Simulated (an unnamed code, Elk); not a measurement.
# Bonding as seen by X-rays: CoAgS2, part 2 of 2

The structure of CoAgS2 used here is made up (a known structure type with other elements) and was relaxed beforehand with PBE. The aim is the Fourier transform of its all-electron density, F(hkl), set beside the sum over free spherical atoms that refinements use.

Elk 11.2.3 (patched build); all-electron DFT.

So far: The structure; Ground state and structure factors; The highest occupied states alone.

The structure was built from a prototype and need not be the compound's stable phase.

### 4. Another functional

Level of this step: DFT, LDA (Perdew-Wang), all-electron APW+lo, Dirac cores, scalar-relativistic bands, static density, no spin (Elk).

The difference from free atoms is small, so it is set against the change that LDA (Perdew-Wang) makes.

Input file elk.in:

```
tasks
  0
  195

xctype
  3

spinpol
  .false.

rgkmax
  7.0

gmaxvr
  14.0

lmaxo
  7

lmaxapw
  8

swidth
  0.002

tshift
  .false.

ramdisk
  .false.

hmaxvr
  5.5

maxscl
  120

epspot
  1e-06

sppath
  './'

avec
  5.29243741110 -3.18843861471 1.57858760655
  5.29243741110 3.18843861471 1.57858760655
  -0.29340305773 0.00000000000 13.86216442402

atoms
  3
  'Ag.in'
  1
  0.0000000000 0.0000000000 -0.0000000000   0.000000 0.000000 0.000000
  'Co.in'
  1
  0.5000000000 0.5000000000 0.5000000000   0.000000 0.000000 0.000000
  'S.in'
  2
  0.8866674140 0.8866674140 0.3399610485   0.000000 0.000000 0.000000
  0.1133325860 0.1133325860 0.6600389515   0.000000 0.000000 0.000000

ngridk
  8 8 8
```

Started as:

```sh
$ OMP_NUM_THREADS=4 elk
```

Numbers of over 12 decimals in the logs are rounded to 6 here.

What it wrote:

```text
┌─────────────────────────┐
│ Elk code version 11.2.3 │
└─────────────────────────┘

All units are atomic (Hartree, Bohr, etc.)

┌─────────────────────────────────────────────────┐
│ Ground-state run starting from atomic densities │
└─────────────────────────────────────────────────┘

Lattice vectors :
   5.292437411      -3.188438615       1.578587607
   5.292437411       3.188438615       1.578587607
 -0.2934030577       0.000000000       13.86216442

Reciprocal lattice vectors :
  0.5898763596     -0.9853075543      0.1248517348E-01
[...]
atom 2                    :    13.76186216     (  0.3407458495E-03)
 total in muffin-tins        :    99.23455452
 total calculated charge     :    105.9965598
 total charge                :    106.0000000
 error                       :   0.3440238878E-02

┌──────────────────────────────┐
│ Self-consistent loop stopped │
└──────────────────────────────┘

Warning : the lowest level lies among the core levels :   -3.155676507      -3.251673253

Warning : core states of species 2 leak from the muffin-tin :   0.1429993325E-02

Warning : core states of species 3 leak from the muffin-tin :   0.3407458495E-03

Wrote STATE.OUT
[key lines of the parts left out:]
total energy                :     -7499.6435245429
```

Against the first run R = 0.07 %; the largest change is -0.053 at 101.

### 5. Basis size

A smaller basis shows how fast F responds to it; the change is likely larger than the basis error of the first run, but doesn't show convergence.

elk.in, as its differences from that of step 4:

```diff
@@ -5,3 +5,3 @@
 xctype
-  3
+  20
 
@@ -11,3 +11,3 @@
 rgkmax
-  7.0
+  5.5
```

Started as:

```sh
$ OMP_NUM_THREADS=4 elk
```

What it wrote:

```text
┌─────────────────────────┐
│ Elk code version 11.2.3 │
└─────────────────────────┘

All units are atomic (Hartree, Bohr, etc.)

┌─────────────────────────────────────────────────┐
│ Ground-state run starting from atomic densities │
└─────────────────────────────────────────────────┘

Lattice vectors :
   5.292437411      -3.188438615       1.578587607
   5.292437411       3.188438615       1.578587607
 -0.2934030577       0.000000000       13.86216442

Reciprocal lattice vectors :
  0.5898763596     -0.9853075543      0.1248517348E-01
[...]
atom 2                    :    13.74618942     (  0.3406475085E-03)
 total in muffin-tins        :    99.07880108
 total calculated charge     :    105.9971803
 total charge                :    106.0000000
 error                       :   0.2819729627E-02

┌──────────────────────────────┐
│ Self-consistent loop stopped │
└──────────────────────────────┘

Warning : the lowest level lies among the core levels :   -3.169198386      -3.291244207

Warning : core states of species 2 leak from the muffin-tin :   0.1361048919E-02

Warning : core states of species 3 leak from the muffin-tin :   0.3406475085E-03

Wrote STATE.OUT
[key lines of the parts left out:]
total energy                :     -7509.0959067002
```

Against the first run R = 0.05 %; the largest change is +0.075 at 208.

### 6. A coarser k-mesh

About half the k-points along each axis test the sampling.

elk.in, as its differences from that of step 5:

```diff
@@ -11,3 +11,3 @@
 rgkmax
-  5.5
+  7.0
 
@@ -62,2 +62,2 @@
 ngridk
-  8 8 8
+  4 4 4
```

Started as:

```sh
$ OMP_NUM_THREADS=4 elk
```

What it wrote:

```text
┌─────────────────────────┐
│ Elk code version 11.2.3 │
└─────────────────────────┘

All units are atomic (Hartree, Bohr, etc.)

┌─────────────────────────────────────────────────┐
│ Ground-state run starting from atomic densities │
└─────────────────────────────────────────────────┘

Lattice vectors :
   5.292437411      -3.188438615       1.578587607
   5.292437411       3.188438615       1.578587607
 -0.2934030577       0.000000000       13.86216442

Reciprocal lattice vectors :
  0.5898763596     -0.9853075543      0.1248517348E-01
[...]
atom 2                    :    13.78658644     (  0.3428775808E-03)
 total in muffin-tins        :    99.25509619
 total calculated charge     :    105.9966153
 total charge                :    106.0000000
 error                       :   0.3384676130E-02

┌──────────────────────────────┐
│ Self-consistent loop stopped │
└──────────────────────────────┘

Warning : the lowest level lies among the core levels :   -3.152570181      -3.271410489

Warning : core states of species 2 leak from the muffin-tin :   0.1361417330E-02

Warning : core states of species 3 leak from the muffin-tin :   0.3428775808E-03

Wrote STATE.OUT
[key lines of the parts left out:]
total energy                :     -7509.2132091358
```

Against the first run R = 0.01 %; the largest change is +0.009 at 009.

### 7. Settings against the effect

```csv
run,R against the first run (%),"R against neutral atoms, low angle (%)"
"PBE, rgkmax 7",0.00,0.46
LDA (Perdew-Wang),0.07,0.49
rgkmax 5.5,0.05,0.47
k-mesh 4×4×4,0.01,0.46
```

### 8. Results

| Item | Value |
| --- | --- |
| R against neutral atoms, sin θ/λ < 0.3 Å⁻¹ | 0.46 % |
| R against neutral atoms, 0.3 to 0.81 Å⁻¹ | 0.44 % |

Independent neutral atoms miss the calculated amplitudes by R = 0.46 % below 0.3 Å⁻¹ and 0.44 % from there to 0.81 Å⁻¹; by shells, 0.48 % below 0.15 Å⁻¹ (2 forms), 0.46 % 0.15 to 0.3 (10 forms), 0.46 % 0.3 to 0.45 (19 forms), 0.44 % above 0.45 (117 forms). Bonding, aspherical density and the tables' own atoms all enter these figures, and the runs don't part them. The largest change of an amplitude is +0.41 electrons, at 0 0 15. The window's part falls from 28.0 electrons at the origin to at most 1.94 between 0.45 and 0.81 Å⁻¹, where compact states inside the window still scatter. Below 0.3 Å⁻¹ the changes that finished (LDA (Perdew-Wang), rgkmax 5.5 and k-mesh 4×4×4) move F by R = 0.06 % at most, against the 0.46 % that separates it from free atoms. These runs have no spin, though d or f shells may be open. Part of the difference isn't bonding: the tables are fits to free atoms and ions calculated by other methods than this functional. Thermal motion, anomalous dispersion and extinction are left out.

[Logs are printed without paths, hosts, clocks, repeated set-up lines and the standing remarks that a program may print on its own settings, such as how far it seeks lower states.]

[Hosts, paths, dates, database ids (printed as entryN), source tags and the programs' standing remarks are cut or masked in the printed files.]
